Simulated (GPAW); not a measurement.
**A computed optical spectrum**

Method: GPAW, LDA, RPA, without spin-orbit coupling, line width 0.15 eV (Lorentzian); metals get a typed carrier damping. The response is along the first axis of the cell.

```tsv
E (eV)	Im ε
0.00	0.00
0.50	0.03
1.00	0.08
1.50	0.31
2.00	0.51
2.50	1.78
3.00	1.52
3.50	2.52
4.00	1.95
4.50	3.07
5.00	2.96
5.50	4.77
6.00	7.30
6.50	7.10
7.00	7.90
7.50	6.46
8.00	5.40
8.50	2.98
```

Task: Which of these systems gave the spectrum?
A. GaN (F-43m)
B. BN (P6_3mc)
C. AlN (F-43m)
D. GaP (F-43m)

Result: A. GaN (F-43m): ε∞ = 5.89 along the first axis, strongest peak along the first axis at 7.10 eV. The others: GaP (F-43m), ε∞ = 10.43 along the first axis, strongest peak along the first axis at 4.35 eV; BN (P6_3mc), ε∞ = 4.51 along the first axis, strongest peak along the first axis at 11.49 eV; AlN (F-43m), ε∞ = 4.48 along the first axis, strongest peak along the first axis at 7.27 eV.

Measured cost of this study's runs, whether or not they are used above (GPAW, LDA, cutoff 500 eV), on shared hosts:

| run | formula | atoms | k-mesh | local-field cutoff | hardware | runs | wall time |
| --- | --- | --- | --- | --- | --- | --- | --- |
| SCF | GaN | 2 | 9×9×9 | – | 1 thread of Arm Neoverse V2 | 6 | 4.1 to 7.8 s each |
| states at fixed density | GaN | 2 | 13×13×13 | – | 1 thread of Arm Neoverse V2 | 6 | 16 to 40 s each |
| dielectric function | GaN | 2 | 13×13×13 | 50 eV | 1 thread of Arm Neoverse V2 | 1 | 3.2 s |
| SCF | GaP | 2 | 7×7×7 | – | 1 thread of Arm Neoverse V2 | 6 | 2.5 to 5.9 s each |
| states at fixed density | GaP | 2 | 11×11×11 | – | 1 thread of Arm Neoverse V2 | 6 | 17 to 59 s each |
| dielectric function | GaP | 2 | 11×11×11 | 50 eV | 1 thread of Arm Neoverse V2 | 1 | 3 s |
| SCF | BN | 4 | 12×12×5 | – | 1 thread of Arm Neoverse V1 | 5 | 13 to 14 s each |
| states at fixed density | BN | 4 | 15×15×7 | – | 1 thread of Arm Neoverse V1 | 5 | 38 to 49 s each |
| dielectric function | BN | 4 | 15×15×7 | 50 eV | 1 thread of Arm Neoverse V1 | 1 | 8.1 s |
| SCF | AlN | 2 | 9×9×9 | – | 1 thread of Arm Neoverse V1 | 1 | 3.5 s |
| states at fixed density | AlN | 2 | 14×14×14 | – | 1 thread of Arm Neoverse V1 | 1 | 19 s |
| dielectric function | AlN | 2 | 14×14×14 | 50 eV | 1 thread of Arm Neoverse V1 | 1 | 3.6 s |

Each time is that of one step. Some steps read the files of earlier runs, which need not all be listed here.

[Logs are printed without paths, hosts, clocks, repeated set-up lines and the standing remarks that a program may print on its own settings, such as how far it seeks lower states.]
